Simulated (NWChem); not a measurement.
System: C3H5FO; SMILES FC1COC1

```xyz
10

F      0.2724     1.7113     0.0000
C     -0.4442     0.5519     0.0000
C     -0.0112    -0.4943     1.0252
O      0.2103    -1.4593     0.0000
C     -0.0112    -0.4943    -1.0252
H     -1.5165     0.8044     0.0000
H     -0.7626    -0.8229     1.7629
H      0.9151    -0.1998     1.5518
H      0.9151    -0.1998    -1.5518
H     -0.7626    -0.8229    -1.7629
```
Atoms are numbered in this order, from 1.

Results from NWChem. Pople sets run with spherical d functions. Coordinates come from a PBE0/def2-SVP optimisation. B3LYP is NWChem's, with the RPA form of VWN correlation. Atomic charges in e: unrestrained fits to the electrostatic potential beside Mulliken populations; buried atoms are poorly determined by the fit.

For level Hartree-Fock/6-31G*:

```yaml
Mulliken F1: -0.46
Mulliken C2: 0.23
Mulliken C3: 0.00
Mulliken O4: -0.66
Mulliken C5: 0.00
```

Task: Estimate the same quantities for level B3LYP/def2-SVP.

Result: The Mulliken F1 comes out as -0.24, the Mulliken C2 comes out as 0.12 and the Mulliken C3 is 0.22. The Mulliken O4 is -0.39 and the Mulliken C5 is 0.22.
